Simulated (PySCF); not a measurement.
Metal–ligand bonds in Ti(OCH3)3–Y. Gas-phase values, no solvent. One relaxed conformer stands for each flexible species; it need not be the lowest. Multiplicities are imposed; where one is given, others were not computed. Strings in code marks are SMILES.

The charge on the central atom (meta-Löwdin) from two functionals at the same geometries (TPSS-D3(BJ)/def2-SVP), both in PySCF: PBE-D3(BJ)/def2-TZVP and TPSSh-D3(BJ)/def2-TZVP. 

| species | PBE-D3(BJ)/def2-TZVP (e) | TPSSh-D3(BJ)/def2-TZVP (e) |
|---|---|---|
| Y = Cl ([Ti(OCH3)3(Cl)]) | 1.21 | 1.31 |
| Y = F ([Ti(OCH3)3(F)]) | 1.32 | 1.43 |
| Y = SH ([Ti(OCH3)3(SH)]) | 1.17 | 1.28 |

Over these rows, drawn at random from the members with no instability flagged (it was tested for open shells, ions and some series alone), PBE minus TPSSh-D3(BJ): mean -0.11 e, from -0.11 e to -0.11 e.
